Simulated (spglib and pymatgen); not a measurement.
```yaml
crystal:
  lattice:
    - [4.61287, 0.00000, 0.00000]
    - [-2.30644, 3.99486, 0.00000]
    - [0.00000, 0.00000, 11.18012]
  atoms:
    - { symbol: Mn, position: [0.33333, 0.66667, 0.66284] }
    - { symbol: Hg, position: [0.00000, 0.00000, 0.99672] }
    - { symbol: Hg, position: [0.66667, 0.33333, 0.33830] }
    - { symbol: Te, position: [0.00000, 0.00000, 0.25061] }
    - { symbol: Te, position: [0.66667, 0.33333, 0.59399] }
    - { symbol: Te, position: [0.33333, 0.66667, 0.90753] }
```

Q: Compute the reciprocal basis b1, b2, b3 (a_i·b_j = 2π δ_ij).

A: rows in 1/Å:
```
1.3621  0.7864  0.0000
0.0000  1.5728  0.0000
0.0000  0.0000  0.5620
```

Zone volume 1.204 Å⁻³.

Q: How many irreducible k-points remain of a Γ-centred 6×6×2 mesh, with time reversal?

A: 14 of 72.

Structure: Materials Project mp-1221591, relaxed with DFT. By spglib and pymatgen, symprec 0.01 Å.
